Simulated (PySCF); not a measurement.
Gas-phase reaction: InH3 + C4H6 (butadiene) = InH + C4H8 (trans-2-butene)

Computed with PySCF and rigid-rotor harmonic-oscillator thermochemistry at 1 bar. † marks an energy on the PBE0/def2-TZVP geometry and frequencies; other levels use their own. MP2 freezes the core. All species are closed-shell singlets. B3LYP is the form with VWN-RPA correlation. In: scalar-relativistic def2 core potential, no spin-orbit coupling. InH3, InH: computed as isolated molecules; such fragments, hydroxides, amides, oligomers or adducts are transient or little studied in the gas. MP2 isn't extrapolated to the basis-set limit.

| level | ΔH°(298 K), kJ |
|---|---|
| B3LYP/def2-TZVP† | … |
| HF/def2-TZVP† | -114 |
| M06-2X/def2-TZVP† | … |
| MP2/def2-TZVPP† | -126 |
| PBE/def2-SVP | … |
| PBE0/def2-SVP† | -137 |
| PBE0/def2-TZVP | -126 |
| LDA/def2-TZVP† | -118 |
| ωB97M-V/def2-TZVP† | … |
| ωB97X-V/def2-TZVP† | -115 |

Task: Fill in the missing entries.

Result: 
- B3LYP/def2-TZVP†, ΔH°(298 K), kJ: -125
- M06-2X/def2-TZVP†, ΔH°(298 K), kJ: -129
- PBE/def2-SVP, ΔH°(298 K), kJ: -133
- ωB97M-V/def2-TZVP†, ΔH°(298 K), kJ: -114
